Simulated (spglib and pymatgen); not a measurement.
# Ti₃In₃Rh₂ in P-62m

Space group P-62m (No. 189); a = 7.281 Å, b = 7.281 Å, c = 3.074 Å, α = 90.00°, β = 90.00°, γ = 120.00°

```
atom  site  symmetry       x       y       z
----  ----  --------  ------  ------  ------
Ti      3g       m2m  0.5811  0.5811  0.5000
In      3f       m2m  0.2367  0.2367  0.0000
Rh      2c      -6..  0.3333  0.6667  0.0000
```

In the conventional cell, repeated periodically, the Rh atom at (0.3333, 0.6667, 0.0000) of the first cell is replaced by Sc; no atom relaxes.

Problem. What space group results, and how do the sites split?

Solution. Hexagonal, point group -6 (order 6, from 12), Pearson symbol hP8. (No energy is implied.) Sites in one of the equivalent settings:

Space group P-6 (No. 174); a = b = 7.2815 Å, c = 3.0742 Å, α = β = 90.00°, γ = 120.00°

```csv
atom,site,symmetry,x,y,z
Ti,3k,m..,0.5811,0.5811,0.5000
In,3j,m..,0.2367,0.2367,0.0000
Sc,1c,-6..,0.3333,0.6667,0.0000
Rh,1e,-6..,0.6667,0.3333,0.0000
```

The structure is the DFT-relaxed one (GGA, GGA+U or r2SCAN) of Materials Project entry mp-11073. (spglib and pymatgen; tolerance 0.01 Å.)
